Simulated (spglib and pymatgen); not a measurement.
```cif
data_Cu2Dy4Ge12
_chemical_formula_sum 'Dy4 Cu2 Ge12'
_space_group_name_H-M_alt 'Amm2'
_space_group_IT_number 38
_space_group_name_Hall 'A 2 -2'
_cell_length_a 4.07883
_cell_length_b 4.05283
_cell_length_c 21.38991
_cell_angle_alpha 90.000
_cell_angle_beta 90.000
_cell_angle_gamma 90.000
loop_
_atom_site_label
_atom_site_type_symbol
_atom_site_symmetry_multiplicity
_atom_site_Wyckoff_symbol
_atom_site_fract_x
_atom_site_fract_y
_atom_site_fract_z
_atom_site_occupancy
Dy1 Dy 2 a 0.00000 0.00000 0.99541 1
Dy2 Dy 2 a 0.00000 0.00000 0.33067 1
Cu1 Cu 2 b 0.50000 0.50000 0.27587 1
Ge1 Ge 2 a 0.00000 0.00000 0.71476 1
Ge2 Ge 2 a 0.00000 0.00000 0.59834 1
Ge3 Ge 2 b 0.50000 0.50000 0.95682 1
Ge4 Ge 2 b 0.50000 0.50000 0.38443 1
Ge5 Ge 2 b 0.50000 0.50000 0.59773 1
Ge6 Ge 2 b 0.50000 0.50000 0.71498 1
```

Decompose the zone-centre vibrations into irreducible representations and say which are IR or Raman active.

Point group mm2, 9 atoms in the primitive cell, 27 modes. Γ = 9A1 + 9B1 + 9B2. Acoustic: A1 + B1 + B2. IR active: 8A1 + 8B1 + 8B2. Raman active: 8A1 + 8B1 + 8B2. Silent: none. (Labels as in phonopy's character tables, standard setting.)

State what symmetry allows for the dielectric, piezoelectric and elastic tensors.


```
Item                                                                                   Result
------------------------  -------------------------------------------------------------------
Point group                                                                               mm2
Centre of inversion                                                                        no
Chiral (Sohncke) group                                                                     no
Spontaneous polarisation                                                allowed, components z
Dielectric tensor                                       3 independent; non-zero ε11, ε22, ε33
Piezoelectric tensor                          5 independent; non-zero d15, d24, d31, d32, d33
Elastic tensor            9 independent; non-zero C11, C12, C13, C22, C23, C33, C44, C55, C66
```

(Cartesian frame: a along x, b in the xy plane; Voigt indices.)

Coordinates from mp-1095027 of the Materials Project (computed, not measured). (spglib and pymatgen; tolerance 0.01 Å.)
